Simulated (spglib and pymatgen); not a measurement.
Space group P-42₁m (No. 113); a = 7.1573 Å, b = 7.1573 Å, c = 4.6749 Å, α = 90.00°, β = 90.00°, γ = 90.00°

| atom | site | symmetry | x | y | z |
|---|---|---|---|---|---|
| Y | 2c | 2.mm | 0.0000 | 0.5000 | 0.2065 |
| Ag | 2a | -4.. | 0.0000 | 0.0000 | 0.0000 |
| Te | 4e | ..m | 0.2986 | 0.2014 | 0.2813 |

Question: Which lines does a powder of this crystal give with Ag Kα radiation (λ = 0.560885 Å)?

Answer: Simulated powder pattern, Ag Kα, λ = 0.560885 Å (kinematic, ideal powder, no thermal factors, no anomalous dispersion; the 30 strongest lines at most, above 1 %, up to 2θ = 30°):

```json
[
 {"2θ (°)": "6.88", "I/Imax (%)": "7.2", "hkl": "(001)"},
 {"2θ (°)": "9.37", "I/Imax (%)": "100", "hkl": "(111)"},
 {"2θ (°)": "10.05", "I/Imax (%)": "27", "hkl": "(210)"},
 {"2θ (°)": "11.33", "I/Imax (%)": "34", "hkl": "(201)"},
 {"2θ (°)": "12.19", "I/Imax (%)": "40", "hkl": "(211)"},
 {"2θ (°)": "12.73", "I/Imax (%)": "55", "hkl": "(220)"},
 {"2θ (°)": "13.78", "I/Imax (%)": "6.1", "hkl": "(002)"},
 {"2θ (°)": "14.48", "I/Imax (%)": "10.0", "hkl": "(221)"},
 {"2θ (°)": "15.17", "I/Imax (%)": "40", "hkl": "(301)"},
 {"2θ (°)": "15.19", "I/Imax (%)": "26", "hkl": "(112)"},
 {"2θ (°)": "15.83", "I/Imax (%)": "23", "hkl": "(311)"},
 {"2θ (°)": "16.48", "I/Imax (%)": "20", "hkl": "(202)"},
 {"2θ (°)": "17.09", "I/Imax (%)": "12", "hkl": "(212)"},
 {"2θ (°)": "18.03", "I/Imax (%)": "13", "hkl": "(400)"},
 {"2θ (°)": "18.59", "I/Imax (%)": "14", "hkl": "(410)"},
 {"2θ (°)": "19.86", "I/Imax (%)": "9.9", "hkl": "(312)"},
 {"2θ (°)": "21.35", "I/Imax (%)": "15", "hkl": "(421)"},
 {"2θ (°)": "21.36", "I/Imax (%)": "6.9", "hkl": "(322)"},
 {"2θ (°)": "21.71", "I/Imax (%)": "11", "hkl": "(113)"},
 {"2θ (°)": "23.09", "I/Imax (%)": "5.5", "hkl": "(213)"},
 {"2θ (°)": "23.22", "I/Imax (%)": "13", "hkl": "(412)"},
 {"2θ (°)": "23.65", "I/Imax (%)": "10", "hkl": "(431)+(501)"},
 {"2θ (°)": "23.66", "I/Imax (%)": "15", "hkl": "(332)"},
 {"2θ (°)": "24.83", "I/Imax (%)": "6.1", "hkl": "(303)"},
 {"2θ (°)": "25.24", "I/Imax (%)": "13", "hkl": "(313)"},
 {"2θ (°)": "25.34", "I/Imax (%)": "18", "hkl": "(521)"},
 {"2θ (°)": "26.55", "I/Imax (%)": "6.1", "hkl": "(441)"},
 {"2θ (°)": "26.56", "I/Imax (%)": "5.4", "hkl": "(432)+(502)"},
 {"2θ (°)": "26.95", "I/Imax (%)": "12", "hkl": "(512)"},
 {"2θ (°)": "29.54", "I/Imax (%)": "5.3", "hkl": "(621)"}
]
```

Coordinates from mp-12903 of the Materials Project (computed, not measured). Worked out with spglib and pymatgen to 0.01 Å.
